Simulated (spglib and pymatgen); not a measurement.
Total pair distribution g(r) of the ideal crystal, all pairs weighted alike, broadened by a Gaussian of σ = 0.08 Å:

(r (Å), g(r)): (2.1, 0.00); (2.2, 0.08); (2.3, 0.43); (2.4, 0.49); (2.5, 0.30); (2.6, 1.21); (2.7, 1.67); (2.8, 1.41); (2.9, 3.83); (3.0, 3.27); (3.1, 1.12); (3.2, 2.36); (3.3, 2.35); (3.4, 0.65); (3.5, 0.50); (3.6, 0.96); (3.7, 0.43); (3.8, 0.04); (3.9, 0.00); (4.0, 0.01); (4.1, 0.20); (4.2, 1.13); (4.3, 1.39); (4.4, 0.60); (4.5, 0.79); (4.6, 1.21); (4.7, 1.07); (4.8, 0.51); (4.9, 0.39); (5.0, 0.30); (5.1, 1.26); (5.2, 1.99); (5.3, 2.32); (5.4, 3.31); (5.5, 1.65); (5.6, 0.64); (5.7, 0.23); (5.8, 0.05); (5.9, 0.42); (6.0, 1.34)

**Question.** To which candidate does the pair distribution belong?
(A) Dy2Ni2Sn, P4/mbm (No. 127), a = b = 7.3317 Å, c = 3.6251 Å, α = β = γ = 90.00°
(B) DySnGe, Cmcm (No. 63), a = 4.2215 Å, b = 16.6924 Å, c = 4.0274 Å, α = β = γ = 90.00°
(C) Dy2Ni2Sn, Immm (No. 71), a = 4.2558 Å, b = 5.6008 Å, c = 8.2229 Å, α = β = γ = 90.00°
(D) Nd2Ni2Sn, Immm (No. 71), a = 4.3513 Å, b = 5.7098 Å, c = 8.5682 Å, α = β = γ = 90.00°

**Answer.** C, Dy2Ni2Sn, Immm (No. 71), a = 4.2558 Å, b = 5.6008 Å, c = 8.2229 Å, α = β = γ = 90.00°

Other candidates: DySnGe, DFT-relaxed, Materials Project mp-1080405; Dy2Ni2Sn, DFT-relaxed, Materials Project mp-1079840; Nd2Ni2Sn, DFT-relaxed, Materials Project mp-1207129.

The structure is the DFT-relaxed one (GGA, GGA+U or r2SCAN) of Materials Project entry mp-1207036. Analysis: spglib and pymatgen, 0.01 Å.
